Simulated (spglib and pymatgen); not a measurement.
Space group Pnma (No. 62); a = 6.4696 Å, b = 4.0686 Å, c = 7.0381 Å, α = β = γ = 90.00°

```csv
atom,site,symmetry,x,y,z
Sc,4c,.m.,0.0063,0.7500,0.2071
Ni,4c,.m.,0.1885,0.2500,0.4206
Ge,4c,.m.,0.2966,0.2500,0.0924
```

**Question.** Which lines does a powder of this crystal give with Ag Kα radiation (λ = 0.560885 Å)?

**Answer.** Simulated powder pattern, Ag Kα, λ = 0.560885 Å (kinematic, ideal powder, no thermal factors, no anomalous dispersion; the 30 strongest lines at most, above 1 %, up to 2θ = 30°):

| 2θ (°) | d (Å) | I/Imax (%) | hkl |
|---|---|---|---|
| 6.75 | 4.763 | 15 | (101) |
| 9.13 | 3.522 | 8.0 | (011) |
| 9.14 | 3.519 | 3.4 | (002) |
| 9.95 | 3.235 | 16 | (200) |
| 13.08 | 2.461 | 32 | (112) |
| 13.52 | 2.382 | 100 | (211)+(202) |
| 15.63 | 2.062 | 31 | (301) |
| 15.85 | 2.034 | 40 | (020) |
| 15.86 | 2.032 | 67 | (013) |
| 18.74 | 1.722 | 6.5 | (220) |
| 18.76 | 1.721 | 18 | (213) |
| 19.27 | 1.676 | 18 | (312) |
| 19.97 | 1.617 | 3.2 | (400) |
| 20.89 | 1.547 | 16 | (222) |
| 20.91 | 1.546 | 7.1 | (204) |
| 22.33 | 1.448 | 21 | (321) |
| 23.53 | 1.375 | 4.7 | (105) |
| 25.06 | 1.293 | 20 | (314) |
| 25.46 | 1.273 | 6.1 | (501) |
| 25.61 | 1.266 | 3.8 | (413) |
| 26.10 | 1.242 | 3.8 | (132) |
| 26.33 | 1.231 | 9.1 | (231) |
| 26.34 | 1.231 | 6.6 | (224) |
| 27.64 | 1.174 | 12 | (033) |
| 27.66 | 1.173 | 3.6 | (006) |
| 27.89 | 1.164 | 16 | (512) |
| 28.50 | 1.139 | 4.8 | (125) |
| 29.44 | 1.104 | 4.2 | (233) |
| 29.47 | 1.103 | 3.8 | (206) |
| 29.78 | 1.091 | 4.3 | (332)+(513) |

The structure is the DFT-relaxed one (GGA, GGA+U or r2SCAN) of Materials Project entry mp-7066. (spglib and pymatgen; tolerance 0.01 Å.)
